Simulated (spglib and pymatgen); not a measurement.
Film: CePt, Cmcm (No. 63), a = 3.9149 Å, b = 11.1846 Å, c = 4.4137 Å, α = β = γ = 90.00°.

Substrate: MgO, Fm-3m (No. 225), a = b = c = 4.1940 Å, α = β = γ = 90.00°; face (110).

Question: Find a small coincidence cell for low-index faces of CePt on MgO (110), and its misfit.

Answer: This is not unique; one that fits is lattice matching after Zur and McGill, cells up to 250 Å², about 3 % in length and 1 % in angle, strain as put on the film; geometry alone, chemistry at the interface ignored.

```tsv
film face	film meshes	substrate meshes	area (Å²)	side 1 (Å)	side 2 (Å)	angle (°)	strain 1 (%)	strain 2 (%)
(100)	none	–	–	–	–	–	–	–
(010)	5	7	87.1	8.90	9.84	84.2	-1.0	+1.9
(001)	7	12	149.3	5.93	25.34	83.3	+0.1	-2.6
(110)	9	18	223.9	12.93	17.79	76.7	-2.4	-2.8
```

MgO: The structure is the DFT-relaxed one (GGA, GGA+U or r2SCAN) of Materials Project entry mp-1265.

Coordinates from mp-21245 of the Materials Project (computed, not measured). (spglib and pymatgen; tolerance 0.01 Å.)
